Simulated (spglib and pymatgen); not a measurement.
Film: Mn2CdO4, I4₁/amd, origin choice 1 (No. 141), a = b = 5.8447 Å, c = 9.8376 Å, α = β = γ = 90.00°.

Substrate: Cu, Fm-3m (No. 225), a = b = c = 3.5774 Å, α = β = γ = 90.00°; face (001).

Q: How well do low-index faces of Mn2CdO4 match Cu (001)? Give a small common cell within about 3 % in length and 1 % in angle.

A: Several could match; the one computed here: lattice matching after Zur and McGill, cells up to 250 Å², about 3 % in length and 1 % in angle, strain as put on the film; geometry alone, chemistry at the interface ignored.

| film face | film meshes | substrate meshes | area (Å²) | side 1 (Å) | side 2 (Å) | angle (°) | strain 1 (%) | strain 2 (%) |
|---|---|---|---|---|---|---|---|---|
| (001) | 5 | 26 | 166.4 | 12.90 | 12.90 | 90.0 | -1.3 | -1.3 |
| (100) | 3 | 28 | 179.2 | 10.12 | 17.71 | 90.0 | +2.9 | +1.0 |
| (110) | 3 | 20 | 128.0 | 10.12 | 13.62 | 68.2 | +2.9 | +2.1 |
| (101) | 7 | 37 | 236.8 | 10.43 | 22.91 | 82.3 | -0.4 | +1.6 |

Cu: The structure is the DFT-relaxed one (GGA, GGA+U or r2SCAN) of Materials Project entry mp-30.

The structure is the DFT-relaxed one (GGA, GGA+U or r2SCAN) of Materials Project entry mp-18720. Worked out with spglib and pymatgen to 0.01 Å.
